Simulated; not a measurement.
**Input and output of a self-consistent single point for ZrSi2 (Cmcm, 6 atoms in the cell) (unnamed code)**

Method: PBE, PAW files (plane waves; the unnamed code).

Input:

Input for the unnamed code:
```yaml
# ZrSi2
crystal:
  lattice:
    - [1.827559, -7.378316, 0.000000]
    - [1.827559, 7.378316, 0.000000]
    - [0.000000, 0.000000, 3.644966]
  atoms:
    - { symbol: Zr, position: [0.894090, 0.105910, 0.750000] }
    - { symbol: Zr, position: [0.105910, 0.894090, 0.250000] }
    - { symbol: Si, position: [0.448540, 0.551460, 0.250000] }
    - { symbol: Si, position: [0.551460, 0.448540, 0.750000] }
    - { symbol: Si, position: [0.250250, 0.749750, 0.750000] }
    - { symbol: Si, position: [0.749750, 0.250250, 0.250000] }
basis:
  ecutwfc: 420.0 eV
kpoints:
  mp_grid:
    grid: [11, 11, 11]
hamiltonian:
  xc: pbe
  pseudopotentials:
    paw: { folder: ./paw }
    kind: paw
scf:
  occupations:
    method: cold
    width: 0.05 eV
output:
  forces: true
  eigenvalues: true
  stress: true
```

The program printed (abridged):

```
WARN dft: RAYON_NUM_THREADS=1 ignored (pool sized by the plan → 1); use --threads N
basis.fft_grid_basis auto: the FFT boxes are laid along the combinations [[1, 1, 0], [0, 1, 0], [0, 0, 1]] of the cell's own vectors, 3.655, 7.601 and 3.645 Å …
Pseudopotentials: kind: paw
Pseudopotential: Zr, paw, valence charge 12
Pseudopotential: Si, paw, valence charge 4
Crystal: 6 atoms, lattice volume = 98.300 Å³
Basis set: ecut = 420 eV, 1943 PW (Γ), FFT grids on a1+a2, a2, a3, exchange–correlation on 50×108×50 points (8 copies of the dense FFT grid, shifted against one another)
Bands: 26, of which v1, the nominal top of the filled ones, is band 20 counted from 1 (19 counted from 0)
Symmetry: 8 space group operations
Space group: Cmcm (ITA 63), of the structure as read, at distance tolerance 4.6e-5 Å
k-points: 216 of 1331
Initial density: superposition of atomic densities (chi_scale 0.1, normalization cell, long waves kept (reshape's long-wave potential 0.06 eV rms))
Initial wavefunctions: pseudopotential atomic-orbital guess
Eigensolver: davidson
Functional: x = pbe(κ = 0.804, μ = 0.2195149727645171), c = pbe(β = 0.06672455060314922)
SCF iter   1: F=—  HF=-10915.447175 eV  |F-HF|=—  |Δ(HF+E_count)|=         —  Δρ=3.20e-2  dr2=2.87e0  ethr=3.10e-3  ⟨swp⟩=6.6  Hψ=29599  notcnv=0
all-band conjugate gradients solve this SCF's bands
preconditioner: auto → Kerker (q_TF=auto, 2.349 Å⁻¹)
SCF iter   2: F=—  HF=-10915.107891 eV  |F-HF|=—  |Δ(HF+E_count)|=   3.39e-1  S|Δr|=    0.00e0  Δρ=1.95e-2  dr2=1.01e0  ethr=3.10e-3  ⟨swp⟩=1.6  Hψ=7552  notcnv=0  defer=89
SCF iter   3: F=—  HF=-10914.916343 eV  |F-HF|=—  |Δ(HF+E_count)|=   1.92e-1  S|Δr|=    0.00e0  Δρ=3.00e-3  dr2=1.63e-2  ethr=2.53e-3  ⟨swp⟩=2.4  Hψ=7918  notcnv=0  defer=155
SCF iter   4: F=—  HF=-10914.913624 eV  |F-HF|=—  |Δ(HF+E_count)|=   2.72e-3  S|Δr|=    0.00e0  Δρ=9.40e-4  dr2=1.18e-3  ethr=4.08e-5  ⟨swp⟩=2.1  Hψ=9344  notcnv=0  defer=319
SCF iter   5: F=—  HF=-10914.913619 eV  |F-HF|=—  |Δ(HF+E_count)|=   5.67e-6  S|Δr|=    0.00e0  Δρ=2.08e-4  dr2=6.99e-5  ethr=2.96e-6  ⟨swp⟩=2.6  Hψ=8705  notcnv=0  defer=318
SCF iter   6: F=—  HF=-10914.913612 eV  |F-HF|=—  |Δ(HF+E_count)|=   6.33e-6  S|Δr|=    0.00e0  Δρ=3.00e-5  dr2=9.24e-7  ethr=1.75e-7  ⟨swp⟩=2.0  Hψ=8243  notcnv=0  defer=318
SCF iter   7: F=-10914.913612 eV  HF=-10914.913612 eV  |F-HF|=8.07e-9  |Δ(HF+E_count)|=   5.71e-8  S|Δr|=    0.00e0  Δρ=5.17e-6  dr2=2.79e-8  ethr=2.50e-10  ⟨swp⟩=11.2  Hψ=28500  notcnv=0
SCF 1 converged in 7 iterations: F = -10914.913612 eV  dr2 = 2.79e-8
SCF converged after 7 iterations
Stability not checked (fill_not_monotonic)
Free energy (F): -10914.913612 eV
Harris-Foulkes:  -10914.913612 eV  (|F-HF|=8.07e-9)
Internal energy: -10914.913602 eV  (E = F + TS)
E sigma→0 (E₀):  -10914.913609 eV
Entropy (-TS):   -0.000010 eV (-0.002 meV/atom)
Fermi energy:    12.927815 eV
Step filling:    the computed levels leave a gap of 0.0070 eV = 0.1 smearing widths
--- Per-component energies (eV) ---
  E_band       = -113.681486
  E_kinetic    = 806.794867
  E_local      = -1450.140395  (includes V_loc(G=0)·N_el)
  E_nonlocal   = 239.534880
  E_hartree    = 525.790687
  E_xc         = -542.250708
  E_vxc        = -566.229483  (∫ρ·V_xc dr)
  E_paw        = -7974.114037  (= ΣΔE_a)
  E_vpaw       = -195.220304  (= ΣTr[D̂ρ^β])
  E_aug_tail   = 0.000101  (compensation charges beyond the density's cutoff)
  E_ewald      = -2520.528996
  E_smearing   = -0.000010  (= −TS)
  E_closure    = -0.000000  (closes the sum)
  Σ components = -10914.913612   (vs F -10914.913612, Δ=0.00e0)
--- Forces (eV/Å), atoms counted from 1 ---
  atom   1  Zr     0.00000000    -0.11505314     0.00000000
  atom   2  Zr     0.00000000     0.11505314     0.00000000
  atom   3  Si     0.00000000     0.28483242     0.00000000
  atom   4  Si     0.00000000    -0.28483242     0.00000000
  atom   5  Si     0.00000000     0.01756357     0.00000000
  atom   6  Si     0.00000000    -0.01756357     0.00000000
  max |Σ_I F_I| component: 0.00e0 eV/Å
--- Stress (GPa, compression-positive) ---
        4.142775       0.000000       0.000000
        0.000000       3.215612       0.000000
        0.000000       0.000000       4.227147
  P = ⅓ Tr σ = 3.8618 GPa (38.618 kbar)
  The stress holds the Pulay correction. Without it, at fixed plane waves, as pw.x and ABINIT print it: P = 3.8559 GPa
--- Band table (eV; the first three rows and the last of 216) ---
  k-point 0: bands = ["-35.7617", "-35.7494", "-14.0235", "-13.8538", "-13.8534", "-13.8317", "-13.8032", "-13.7657", "0.6398", "2.3176", "5.0693", "9.3349", "9.7825", "9.9118", "10.1711", "10.4711", "10.5059", "10.5290", "10.5752", "12.9033", [...]
  k-point 1: bands = ["-35.7606", "-35.7487", "-14.0189", "-13.8589", "-13.8518", "-13.8306", "-13.8142", "-13.7817", "0.7408", "2.3885", "5.1742", "8.6911", "9.0817", "9.9858", "10.2297", "10.5129", "10.5494", "10.6708", "11.0541", "13.2905", [...]
  k-point 2: bands = ["-35.7575", "-35.7472", "-14.0067", "-13.8838", "-13.8463", "-13.8342", "-13.8277", "-13.8235", "1.0396", "2.6009", "5.4611", "7.5802", "7.9691", "10.1507", "10.3906", "10.5232", "10.5643", "10.8212", "11.7214", "12.9108", [...]
  k-point 215: bands = ["-35.7457", "-35.7440", "-14.0110", "-14.0091", "-13.8874", "-13.8750", "-13.8251", "-13.8216", "3.3354", "3.4856", "4.2903", "4.4093", "8.7379", "9.3597", "9.8412", "10.2481", "10.7167", "10.9124", "11.7349", "12.4201", [...]
```

The run converged in 7 iterations.

The starting cell comes from a database of computed structures (which also holds hypothetical and non-ambient phases and stackings), without a prior relaxation at this level. Its lattice was rescaled by a random factor within 2.5 % of one. With a pressure of about 4 GPa the cell is away from its equilibrium volume at this level. The unnamed code's pressure includes its estimate of the finite-basis (Pulay) stress.
